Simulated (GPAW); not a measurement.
Entries from a set of simulations; values are calculated unless marked as measured.

```cif
data_sno
_symmetry_space_group_name_H-M 'Pmn2_1'
_symmetry_Int_Tables_number 31
_cell_length_a 3.3550
_cell_length_b 5.6741
_cell_length_c 4.2220
_cell_angle_alpha 90.000
_cell_angle_beta 90.000
_cell_angle_gamma 90.000
_cell_volume 80.37
loop_
_atom_site_label
_atom_site_type_symbol
_atom_site_symmetry_multiplicity
_atom_site_Wyckoff_symbol
_atom_site_fract_x
_atom_site_fract_y
_atom_site_fract_z
_atom_site_occupancy
Sn1 Sn 2 a 0.00000 0.23191 0.51314 1
O1 O 2 a 0.00000 0.89125 0.73686 1
_calc_subject 'SnO (Pmn2_1): G0W0 with GPAW, start to end'
_calc_method 'DFT, LDA, plane waves, PAW (and 1 further level or step)'
_calc_program 'GPAW 26.7.0'
_calc_settings_of_one_run 'cutoff 600 eV, GPAW PAW setups 1.2.1 data release, 4×2×2 k-mesh, nbands 192'
_calc_cost '3 runs, 85 s in all on 4 MPI ranks of Arm Neoverse V2, shared host (the runs of this entry)'
_calc_notes 'The cell and positions are those that the Materials Project relaxed with its own functionals (PBE, PBE+U or r2SCAN), kept fixed. This is not the form that SnO usually takes at ambient conditions. Limits: no spin-orbit coupling. Only 2 of the mesh’s irreducible points were corrected, so a valley elsewhere could overtake. Bands and cutoff are finite, so the gap is not at the basis limit. The miss can reach some tenths of an eV and take either sign; the mesh is an error of its own. The 4×2×2 mesh is coarse for this cell, which bears on the long-range parts of exchange and screening. Mesh or cutoff lie under what a gap needs, so these runs test behaviour and cost; their gaps are not to be quoted.'
_calc_lda_gap '1.37 eV, indirect'
_calc_g0w0_gap_on_the_mesh '2.54 eV'
_calc_g0w0_gap_over_the_zone_rigid_shift '2.05 eV'
_calc_gw_settings '4×2×2 mesh, 84 bands, screening to 60 eV, Godby-Needs plasmon pole'
_calc_known_limits 'not at the basis limit; no spin-orbit coupling; coarse k mesh'
```

[Paths, hosts, dates, memory and timing lines, banners, echoed tables and standing remarks are left out of the program output.]

[Logs are printed without paths, hosts, clocks, repeated set-up lines and the standing remarks that a program may print on its own settings, such as how far it seeks lower states.]

[Runs of the session that timed out or met a known fault of the program may be left out.]

[Hosts, paths, dates, database ids (printed as entryN), source tags and the programs' standing remarks are cut or masked in the printed files.]
